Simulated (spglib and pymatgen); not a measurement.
**Ca(MnP)2: a form to analyse**

An unreduced description of a crystal follows.

```xyz
5
Lattice="-1.8973 3.2862 6.7817 -5.6918 3.2862 6.7817 0.0000 0.0000 6.7817" Properties=species:S:1:pos:R:3 pbc="T T T"
Ca    -1.5603     1.0862     8.0701
Mn    -3.4576     2.1816    10.6698
Mn    -5.3549     3.2770    12.2520
P     -5.3549     3.2770     9.9825
P     -3.4576     2.1816     6.1576
```

Q: Determine the space group and list the independent atoms.

A: Trigonal, point group -3m, Pearson symbol hP5; the primitive cell holds 5 atoms. Sites, in one of the equivalent choices of origin:

Space group P-3m1 (No. 164); a = b = 3.7946 Å, c = 6.7817 Å, α = β = 90.00°, γ = 120.00°

```
atom  site  symmetry       x       y       z
----  ----  --------  ------  ------  ------
Ca      1a      -3m.  0.0000  0.0000  0.0000
Mn      2d       3m.  0.6667  0.3333  0.3833
P       2d       3m.  0.3333  0.6667  0.2820
```

The structure is the DFT-relaxed one (GGA, GGA+U or r2SCAN) of Materials Project entry mp-6953. (spglib and pymatgen; tolerance 0.01 Å.)
